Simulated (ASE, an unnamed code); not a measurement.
Al (fcc), cell Al108, with the crystal as the starting point [in the CHGNet run: it stayed crystalline; mean temperature 296 K (target 300 K); density 2.54 g/cm³, volume +6 % from the start crystal's], 300 K. 6 frames were taken from MD with the machine-learned potential CHGNet 0.3.0 (ASE) and computed both with PBE (unnamed code) and with the machine-learned potential CHGNet 0.3.0.

```
Item                                               Value
-----------------  -------------------------------------
plane-wave cutoff                                 420 eV
k-points                      one point, (1/4, 1/4, 1/4)
Fermi-Dirac width                               0.086 eV
spin               not polarised; no spin-orbit coupling
```

The cell was prepared with CHGNet: settle: 630 steps of 2.0 fs, 300 K, Langevin with a Berendsen-type barostat every 10 steps; hold: 300 steps, 300 K, NVT (Langevin) at the mean cell. The single k-point off the zone centre breaks the cell's symmetry and adds a spurious shear stress. A crystal that survives a few picoseconds in a small periodic cell needn't be the stable phase at this temperature. On the run's last frame a denser k-mesh moved the forces by 0.035 eV/Å rms, the static pressure by 0.08 GPa and the free energy by -4 meV/atom, which is about how far such values are converged.

Task: Is the potential accurate for this state? Give its errors.

Result: 
| Quantity | Value |
|---|---|
| rms force component in DFT | 0.45 eV/Å |
| rms force difference, CHGNet less DFT | 0.207 eV/Å |
| relative force difference | 46 % |
| slope of CHGNet against DFT forces | 0.55 |
| rms difference of relative energies | 2.8 meV/atom |
| spread of DFT energies over the frames | 4.0 meV/atom |
| static pressure, CHGNet less DFT | +1.42 GPa |
Forces are off by 46 % of their rms size. The potential was trained on another code's PBE and PBE+U relaxation paths of database crystals (MPtrj), so part of the difference is that of settings: a denser k-mesh moves the DFT forces of one frame by 0.035 eV/Å rms and its pressure by 0.08 GPa.
